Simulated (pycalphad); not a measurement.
All values are pycalphad results on the COST 507 light-alloy database (1999) (1 atm), not direct measurements. These are 1990s assessments: newer ones move some temperatures and phases. Amounts are mole fractions of atoms.

Question: Give the equilibrium state of Sn-0.2869Al (wt.%) at 127 °C.

Answer: 
```
T = 400.00 K, P = 101325 Pa, N = 1 mol of atoms
G = -20796 J/mol, H = 2888 J/mol, S = 59.21 J/(mol K)  (SER reference)
chemical potentials (J/mol): Sn -20911, Al -11710
phase             fraction      x(Sn)      x(Al)
BCT_A5              0.9897     0.9978     0.0022
FCC_A1              0.0103   1.76e-06     1.0000
```

FCC_A1 is fcc; BCT_A5 is bct (Sn).
